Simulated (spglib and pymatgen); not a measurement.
Space group Pnma (No. 62); a = 7.236 Å, b = 4.549 Å, c = 8.198 Å, α = 90.00°, β = 90.00°, γ = 90.00°

```tsv
atom	site	symmetry	x	y	z
Yb	4c	.m.	0.0285	0.2500	0.6820
Sn	4c	.m.	0.1575	0.2500	0.0649
Pd	4c	.m.	0.2746	0.2500	0.3805
```

Question: Describe the stacking of atomic layers parallel to (110) and the surface mesh of an ideal cut.

Answer: Surface mesh 8.198 Å × 8.548 Å, angle 90.0°, area 70.07 Å². The stacking repeats (up to a lateral shift) every 3.851 Å. Layers (atoms within 0.1 Å grouped), per mesh:

```
layer  height (Å)  atoms  gap to next (Å)
-----  ----------  -----  ---------------
1            0.00     Yb             0.22
2            0.22     Yb             0.50
3            0.72     Sn             0.26
4            0.98     Pd             0.19
5            1.17     Pd             0.26
6            1.43     Sn             0.50
7            1.93     Yb             0.22
8            2.15     Yb             0.50
9            2.64     Sn             0.26
10           2.90     Pd             0.19
11           3.09     Pd             0.26
12           3.35     Sn             0.50
```

The structure is the DFT-relaxed one (GGA, GGA+U or r2SCAN) of Materials Project entry mp-3204. By spglib and pymatgen, symprec 0.01 Å.
